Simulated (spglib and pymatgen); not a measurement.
Simulated powder pattern, Cu Kα1, λ = 1.54056 Å (kinematic, ideal powder, no thermal factors, no anomalous dispersion; the 14 strongest lines at most, above 1 %, up to 2θ = 90°):

| 2θ (°) | I/Imax (%) |
|---|---|
| 14.94 | 5.6 |
| 28.84 | 2.6 |
| 30.15 | 100 |
| 34.96 | 33 |
| 38.21 | 6.0 |
| 45.93 | 2.6 |
| 50.27 | 47 |
| 52.74 | 2.1 |
| 59.74 | 43 |
| 62.69 | 9.6 |
| 64.85 | 1.1 |
| 73.84 | 6.8 |
| 81.77 | 17 |
| 84.38 | 14 |

### Question
To which candidate does the pattern belong?
A. Dy2Mo2O7, Fd-3m, origin choice 1 (No. 227), a = b = c = 10.2589 Å, α = β = γ = 90.00°
B. MoBr3O, P2₁/c (No. 14), a = 3.9243 Å, b = 11.7434 Å, c = 12.3452 Å, α = γ = 90.00°, β = 108.04°
C. DyCrO3, Pnma (No. 62), a = 5.5359 Å, b = 7.5414 Å, c = 5.2346 Å, α = β = γ = 90.00°
D. DyRhO3, Pnma (No. 62), a = 5.7560 Å, b = 7.5733 Å, c = 5.2185 Å, α = β = γ = 90.00°

### Answer
A, Dy2Mo2O7, Fd-3m, origin choice 1 (No. 227), a = b = c = 10.2589 Å, α = β = γ = 90.00°

Other candidates: DyRhO3, DFT-relaxed, Materials Project mp-1212884; DyCrO3, DFT-relaxed, Materials Project mp-19381; MoBr3O, DFT-relaxed, Materials Project mp-1221539.

Coordinates from mp-1190424 of the Materials Project (computed, not measured). Analysis: spglib and pymatgen, 0.01 Å.
